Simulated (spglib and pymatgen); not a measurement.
Space group Pbam (No. 55); a = 5.9438 Å, b = 11.4844 Å, c = 3.4606 Å, α = 90.00°, β = 90.00°, γ = 90.00°

```
atom  site  symmetry       x       y       z
----  ----  --------  ------  ------  ------
Tb      4g       ..m  0.1251  0.1509  0.0000
Cr      4g       ..m  0.1220  0.4209  0.0000
B       4h       ..m  0.2807  0.3164  0.5000
B       4h       ..m  0.3626  0.4674  0.5000
B       4h       ..m  0.3872  0.0465  0.5000
B       4h       ..m  0.4760  0.1912  0.5000
```

Question: Decompose the zone-centre vibrations into irreducible representations and say which are IR or Raman active.

Answer: Point group mmm, 24 atoms in the primitive cell, 72 modes. Γ = 12Ag + 12B1g + 6B2g + 6B3g + 6Au + 6B1u + 12B2u + 12B3u. Acoustic: B1u + B2u + B3u. IR active: 5B1u + 11B2u + 11B3u. Raman active: 12Ag + 12B1g + 6B2g + 6B3g. Silent: 6Au. (Labels as in phonopy's character tables, standard setting.)

The structure is the DFT-relaxed one (GGA, GGA+U or r2SCAN) of Materials Project entry mp-1190703. Analysis: spglib and pymatgen, 0.01 Å.
